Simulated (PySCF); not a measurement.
Gas-phase reaction: SeF4 + F2 ⇌ SeF6

Computed with PySCF and rigid-rotor harmonic-oscillator thermochemistry at 1 bar. † marks an energy on the PBE0/def2-TZVP geometry and frequencies; other levels use their own. MP2 freezes the core. All species are closed-shell singlets. Se: all electrons, no relativistic terms. MP2 isn't extrapolated to the basis-set limit.

```tsv
level	ΔH°(298 K), kJ
BLYP/def2-TZVP†	-274
HF/def2-TZVP†	?
MP2/def2-SVP†	-402
PBE/def2-SVP	-335
PBE/def2-TZVP†	?
r2SCAN/def2-TZVP†	?
ωB97M-V/def2-TZVP†	-374
```

Q: Fill in the missing entries.

A: 
- HF/def2-TZVP†, ΔH°(298 K), kJ: -415
- PBE/def2-TZVP†, ΔH°(298 K), kJ: -321
- r2SCAN/def2-TZVP†, ΔH°(298 K), kJ: -386
